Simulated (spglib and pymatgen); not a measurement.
Film: NdCoSb2, P4/nmm, origin choice 1 (No. 129), a = b = 4.3900 Å, c = 9.8599 Å, α = β = γ = 90.00°.

Substrate: AlN, P6₃mc (No. 186), a = b = 3.1286 Å, c = 5.0170 Å, α = β = 90.00°, γ = 120.00°; face (001).

Q: How well do low-index faces of NdCoSb2 match AlN (001)? Give a small common cell within about 3 % in length and 1 % in angle.

A: One answer among several that fit: lattice matching after Zur and McGill, cells up to 250 Å², about 3 % in length and 1 % in angle, strain as put on the film; geometry alone, chemistry at the interface ignored.

| film face | film meshes | substrate meshes | area (Å²) | side 1 (Å) | side 2 (Å) | angle (°) | strain 1 (%) | strain 2 (%) |
|---|---|---|---|---|---|---|---|---|
| (001) | 7 | 16 | 135.6 | 6.26 | 21.90 | 81.8 | +0.8 | -0.2 |
| (100) | none | – | – | – | – | – | – | – |
| (110) | none | – | – | – | – | – | – | – |
| (101) | 5 | 28 | 237.3 | 14.34 | 16.55 | 90.0 | +3.0 | -2.8 |

AlN: The structure is the DFT-relaxed one (GGA, GGA+U or r2SCAN) of Materials Project entry mp-661.

The structure is the DFT-relaxed one (GGA, GGA+U or r2SCAN) of Materials Project entry mp-1078695. Analysis: spglib and pymatgen, 0.01 Å.
